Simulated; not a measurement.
Input (B3LYP-D3(BJ)/def2-TZVP):

Input for the program:
```yaml
crystal:
  periodic: [false, false, false]
  atoms:
    - {symbol: Si, position_ang: [-0.25798223, -0.78482808, 0.04996544]}
    - {symbol: C, position_ang: [-1.76880050, -1.61379726, 0.22624104]}
    - {symbol: C, position_ang: [1.40623130, -1.66000202, -0.06191236]}
    - {symbol: Br, position_ang: [0.29190169, 0.65691979, 1.88139725]}
    - {symbol: Br, position_ang: [-0.14044441, 0.46965917, -1.94179168]}
    - {symbol: H, position_ang: [-2.51194548, -1.52090264, -0.57569903]}
    - {symbol: H, position_ang: [-2.18088962, -1.73620282, 1.23726858]}
    - {symbol: H, position_ang: [1.39383922, -2.32627051, -0.92741503]}
    - {symbol: H, position_ang: [1.55012693, -2.26176680, 0.83883192]}
    - {symbol: H, position_ang: [2.23368211, -0.95529859, -0.15676508]}
basis:
  gaussian:
    orbitals: def2-TZVP
hamiltonian:
  xc: b3lyp
  dispersion: d3bj
total_charge: -1
relax: {f_tol: 0.002, max_steps: 150}
```

End of the output:

```
the calculation of the forces begins
reference -150132.78259947 eV, -5517.2779968755 hartree; 51, 51 occupied and 174, 174 virtual orbitals, 1667 factors
relax step  12: F+E_penalty+E_count = -150133.35625370 eV  Δ(F+E_penalty+E_count) = -1.237e-4 eV  max|allowed force component| = 7.434e-3 eV/Å  Δτ_max = 0.0066 Å  (35 SCF iters, accepted)
these checks for a lower state are left out or cut short: starts, cluster_reference, orbital_swaps, neighbouring_geometries, increment
integrals: 0.20 GiB planned
1667 factors; their error is unknown
mean field: 1.87 GiB planned
mean field -150132.78229545 eV, -5517.2779857030 hartree, gradient 7.0e-6 eV, S^2 0.000000; 0 other end points of the search recorded, 0 dependent functions left out
the calculation of the forces begins
reference -150132.78258367 eV, -5517.2779962950 hartree; 51, 51 occupied and 174, 174 virtual orbitals, 1667 factors
relax step  13: F+E_penalty+E_count = -150133.35626507 eV  Δ(F+E_penalty+E_count) = -1.137e-5 eV  max|allowed force component| = 1.652e-3 eV/Å  Δτ_max = 0.0042 Å  (35 SCF iters, accepted)
integrals: 0.20 GiB planned
1667 factors; their error is unknown
mean field: 1.87 GiB planned
mean field evaluation 128: about -150132.7823 eV, gradient 7.8e-4 eV
mean field -150132.78229545 eV, -5517.2779857030 hartree, gradient 7.0e-6 eV, S^2 0.000000; 1 other end points of the search recorded, 0 dependent functions left out
the calculation of the forces begins
reference -150132.78258367 eV, -5517.2779962950 hartree; 51, 51 occupied and 174, 174 virtual orbitals, 1667 factors
Total energy: -150133.35655329 eV, -5517.2990892894 hartree
Atom 0 at    -0.261841    -0.731727    -0.020908 Å, force    -0.000398    -0.001281    -0.000148 eV/Å
Atom 1 at    -1.744571    -1.614530     0.089388 Å, force     0.001652    -0.001248     0.001312 eV/Å
Atom 2 at     1.345196    -1.706292     0.017424 Å, force     0.000366    -0.000223     0.000079 eV/Å
Atom 3 at     0.389103     0.995913     1.605778 Å, force     0.000587     0.001453     0.000570 eV/Å
Atom 4 at    -0.178666     0.555585    -1.939040 Å, force    -0.000078     0.000041     0.000068 eV/Å
Atom 5 at    -2.688498    -1.144923    -0.166478 Å, force    -0.001311     0.000713    -0.000884 eV/Å
Atom 6 at    -1.818546    -2.361265     0.878693 Å, force     0.000395     0.000642    -0.000707 eV/Å
Atom 7 at     1.391019    -2.379340    -0.840241 Å, force     0.000174     0.000373    -0.000122 eV/Å
Atom 8 at     1.372432    -2.301959     0.933844 Å, force    -0.000303    -0.000429    -0.000229 eV/Å
Atom 9 at     2.210091    -1.043951     0.011662 Å, force    -0.001084    -0.000041     0.000062 eV/Å
Dipole moment:     0.510007     0.223045    -0.149370 e Å
```

It need not be the lowest isomer of its formula. Whether it binds its extra electron was not tested at this geometry.
